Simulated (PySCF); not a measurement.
Gas-phase reaction: AuF → Au + F

Energies from PySCF (xtb for GFN2), thermal terms from the rigid-rotor harmonic-oscillator model, ideal gas at 1 bar. † marks an energy on the PBE0/def2-TZVP geometry and frequencies; other levels use their own. CCSD(T) freezes the core. Open shells (unrestricted): Au (multiplicity 2), F (multiplicity 2); the rest are closed-shell singlets. GFN2 has no spin-polarisation term. Spin-orbit splitting is ignored; it lowers the true energy and changes the entropy of F. B3LYP is the form with VWN-RPA correlation. Au: scalar-relativistic def2 core potential, no spin-orbit coupling. CCSD(T) isn't extrapolated to the basis-set limit. Warning, large T1 diagnostic: AuF (CCSD(T)/def2-TZVPP†).

```json
[
 {"level": "B3LYP/def2-TZVP†", "ΔH°(298 K), kJ": "___"},
 {"level": "CCSD(T)/def2-TZVPP†", "ΔH°(298 K), kJ": "267"},
 {"level": "GFN2-xTB", "ΔH°(298 K), kJ": "___"},
 {"level": "PBE/def2-TZVP†", "ΔH°(298 K), kJ": "308"},
 {"level": "PBE0/def2-QZVP†", "ΔH°(298 K), kJ": "___"},
 {"level": "ωB97M-V/def2-TZVP†", "ΔH°(298 K), kJ": "281"},
 {"level": "ωB97X-V/def2-TZVP†", "ΔH°(298 K), kJ": "284"}
]
```

**Question.** Fill in the missing entries.

**Answer.** 
- B3LYP/def2-TZVP†, ΔH°(298 K), kJ: 267
- GFN2-xTB, ΔH°(298 K), kJ: 411
- PBE0/def2-QZVP†, ΔH°(298 K), kJ: 273
